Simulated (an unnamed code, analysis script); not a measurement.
**Free-standing square Os monolayer, spacing 2.603 Å: energy and field at fixed moment, checked by hand**

For a free-standing square Os monolayer, spacing 2.603 Å, rebuild E(M) from the holding fields alone, and find where a free run should settle.

Method: PBE, PAW set soft_1, in the unnamed code.

## (1) The starting structure

The cell holds 1 atom: 1 Os. Its edges and angles: a = 2.603 Å, b = 2.603 Å, c = 14.000 Å, α = 90.0°, β = 90.0°, γ = 90.0°. An idealised lattice of chosen spacing, in vacuum. Vacuum lies along c.

## (2) One of the runs

Contents of input.yaml:

```yaml
crystal:
  lattice:
    - [2.603, 0.0, 0.0]
    - [0.0, 2.603, 0.0]
    - [0.0, 0.0, 14.0]
  atoms:
    - { symbol: Os, position: [0.0, 0.0, 0.5], spin: 0.227 }
magnetization:
  spin_polarized: true
  initial_magnetization: 0.227
  spin_locking: { lock_magnetization: hard }
kpoints:
  mp_grid: { grid: [21, 21, 1] }
hamiltonian:
  xc: pbe
  pseudopotentials: { kind: paw, paw: { folder: soft_1 } }
scf:
  occupations: { method: fermi_dirac, width: 0.1 }
  max_iter: 120
  convergence: { dr2_threshold: 1.0e-08 }
  lower_state_search: "off"
basis:
  ecutwfc: 420.0
```

Command:

```sh
$ dft run input.yaml --threads 1 --pin off --max-ram 2560MiB --backend cpu --events-out ev --progress --plain --runs-dir out
```

Numbers of over 12 decimals in the logs are rounded to 6 here.

Log:

```text
Engine: dft, aarch64-unknown-linux-gnu
Pseudopotentials: kind: paw
Pseudopotential: Os, paw, valence charge 16, recommended cutoff 420 eV (normal), soft_1/Os.paw
Functional definition: PBE
  parameter kappa = 0.804
  parameter beta = 0.066725
  exchange = pbe_x(kappa = kappa, mu = beta*pi^2/3)
  correlation = pbe_c(beta = beta)
Crystal: 1 atoms, lattice volume = 94.859 Å³
[...]
E_nonlocal   = 198.940346
  E_hartree    = 3342.600392
  E_xc         = -228.567360
  E_vxc        = -239.004901  (∫ρ·V_xc dr)
  E_paw        = -9047.296426  (= ΣΔE_a)
  E_vpaw       = -249.911428  (= ΣTr[D̂ρ^β])
  E_aug_tail   = 0.000469  (compensation charges beyond the density's cutoff)
  E_ewald      = 1226.404047
  E_smearing   = -0.070385  (= −TS)
  E_closure    = 0.000000  (closes the sum)
  Σ components = -11382.785831   (vs F -11382.785831, Δ=0.00e0)
[key lines of the parts left out:]
SCF converged after 10 iterations
Magnetization: 0.2270 μB (8.1135 up, 7.8865 down)
Free energy (F): -11382.785831 eV
Fermi energy:    -1.118292 (↑ -1.110346, ↓ -1.126238) eV
```

Run time: 7.1 s. Hardware: 1 thread of Arm Neoverse V2, shared host; peak memory 0.38 GiB.

## (3) The table

The runs differ in the fixed total moment M alone. Energies count from a run without spin. The field is B = (E_F↑ − E_F↓)/2μB.

| M (μB a cell) | E (meV a cell) | B (T) |
| --- | --- | --- |
| 0.227 | 0.94 | 137 |
| 0.455 | 3.58 | 274 |
| 0.682 | 9.03 | 619 |
| 0.909 | 22.09 | 1457 |
| 1.136 | 49.03 | 2678 |
| 1.364 | 92.96 | 3971 |
| 1.591 | ? | 5224 |
| 1.818 | 230.72 | 6590 |
| 2.045 | 327.45 | 8132 |
| 2.273 | 444.47 | 9594 |
| 2.5 | 580.29 | 11109 |

Wanted: E at M = 1.591 μB.

## (4) The relation

Moving δN electrons from the down to the up channel costs (E_F↑ − E_F↓) δN and raises M by 2 μB δN, so dE/dM = (E_F↑ − E_F↓)/2μB = B, and one tesla is 0.05788 meV per μB. Between neighbours the trapezoid rule gives ΔE ≈ ½ (B₁ + B₂) ΔM × 0.05788:

| from M | to M | ΔE by the rule (meV) | ΔE of the runs (meV) |
| --- | --- | --- | --- |
| 0.227 | 0.455 | 2.71 | 2.64 |
| 0.455 | 0.682 | 5.87 | 5.46 |
| 0.682 | 0.909 | 13.64 | 13.06 |
| 0.909 | 1.136 | 27.17 | 26.95 |
| 1.136 | 1.364 | 43.88 | 43.93 |
| 1.364 | 1.591 | 60.41 | ? |
| 1.591 | 1.818 | 77.61 | ? |
| 1.818 | 2.045 | 96.72 | 96.73 |
| 2.045 | 2.273 | 116.97 | 117.02 |
| 2.273 | 2.5 | 136.01 | 135.82 |

So E(1.591) ≈ 92.96 + ½ × (3971 + 5224) × 0.227 × 0.05788 = 153.4 meV.

## (5) Outcome

| Quantity | Value |
| --- | --- |
| predicted energy | 153 meV |
| computed energy | 153 meV |

What this shows: The rule predicts 153.4 meV, and the run gave 153.3 meV; the trapezoid rule takes B as linear between the points. The field is positive throughout, so E rises with M over the whole range and no moment in it is held without a field. Only parallel starts were used; spin–orbit coupling and spin fluctuations are left out. Energies are free energies at a smearing of 0.1 eV, and with partly filled levels differences shift, at times strongly, as the smearing goes to zero. The cell was taken as built, with atoms unrelaxed. In doubt: the program's search for lower states was switched off, so a lower magnetic state than those reached may exist.

[Logs and program files are shortened in this print: banners, set-up blocks, solver, clock and traceback lines can be left out without a mark of their own.]

[Logs are printed without paths, hosts, clocks, repeated set-up lines and the standing remarks that a program may print on its own settings, such as how far it seeks lower states.]

[Hosts, paths, dates, database ids (printed as entryN), source tags and the programs' standing remarks are cut or masked in the printed files.]
